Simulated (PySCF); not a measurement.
Gas-phase reaction: 4 C4H8 (cyclic) ⇌ C4H2 + 3 C4H10 (n-butane)

Method: PySCF energies (xtb for GFN2) plus ideal-gas RRHO corrections (1 bar). The comparison is the NASA 1993 polynomial table, which mixes measured and estimated data. After a fit of one offset per element over all species, the range-separated, M06-2X, PBE0/def2-QZVP and CCSD(T)/def2-TZVPP enthalpies, where run, lie to one side of the table for C4H2 (+23 kJ/mol): a fault of the table's entry, another state or a shared error of the levels is possible; this was not checked at source. S°(298 K) at PBE0/def2-TZVP differs from the NASA 1993 table for C4H10 (n-butane) (-9 J/mol/K); whether the harmonic model or the table's entry is off was not settled. † marks an energy on the PBE0/def2-TZVP geometry and frequencies; other levels use their own. CCSD(T) freezes the core. 6-31G* has spherical d functions here. All species are closed-shell singlets. B3LYP is the form with VWN-RPA correlation. CCSD(T) isn't extrapolated to the basis-set limit. The harmonic model lacks anharmonicity and excited electronic states, which grow with temperature; levels with a mode under 35 cm⁻¹ are left out. Internal rotation in C4H10 (n-butane) is treated as a harmonic vibration of one conformer, which makes the entropy rough. The table's entry may be an old estimate for C4H8 (cyclic), C4H2 (not checked at source).

ΔH° and ΔS° at 298 K: table -41 kJ, 122 J/K; B3LYP/6-31G* -15 kJ, 90 J/K; BLYP/def2-TZVP† -105 kJ, 96 J/K; CCSD(T)/def2-SVP† -15 kJ, 96 J/K; GFN2-xTB 173 kJ, 83 J/K.

Q: With the heat capacities included, give log10 K at 500, 800, 1600, 1800, 2000 K for each.

A: 
```tsv
T (K)	table	B3LYP/6-31G*	BLYP/def2-TZVP†	CCSD(T)/def2-SVP†	GFN2-xTB
500	11.1	6.6	16.3	6.9	-13.4
800	10.2	6.4	12.7	6.8	-6.1
1600	9.7	6.5	9.9	6.9	0.3
1800	9.6	6.5	9.6	7.0	1.0
2000	9.5	6.5	9.3	7.0	1.5
```
Ten kJ in ΔG° is worth 1.04 decades in K at 500 K and 0.26 at 2000 K. Holding ΔH° and ΔS° at their 298 K values would give 7.4 (table), 5.1 (B3LYP/6-31G*), 7.8 (BLYP/def2-TZVP†) at 2000 K.
